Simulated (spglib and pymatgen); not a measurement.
MnAgO2: a form to analyse

```
CELL_PARAMETERS angstrom
      2.77404    -1.45159     0.00000
      2.77404     1.45159     0.00000
     -1.31251     0.00000     6.21145
ATOMIC_POSITIONS crystal
  Mn 0.50000 0.50000 0.50000
  Ag 0.00000 0.00000 0.00000
  O  0.10099 0.10099 0.33562
  O  0.89901 0.89901 0.66438
```

**Question.** What is the symmetry of this crystal? Give space group, standard cell and sites.

**Answer.** Monoclinic, point group 2/m, Pearson symbol mS8; the primitive cell holds 4 atoms. Sites, in one of the equivalent choices of origin:

Space group C2/m (No. 12); a = 5.5481 Å, b = 2.9032 Å, c = 6.3486 Å, α = γ = 90.00°, β = 101.93°

| atom | site | symmetry | x | y | z |
|---|---|---|---|---|---|
| Mn | 2d | 2/m | 0.0000 | 0.5000 | 0.5000 |
| Ag | 2a | 2/m | 0.0000 | 0.0000 | 0.0000 |
| O | 4i | m | 0.1010 | 0.0000 | 0.3356 |

Coordinates from mp-996995 of the Materials Project (computed, not measured). Worked out with spglib and pymatgen to 0.01 Å.
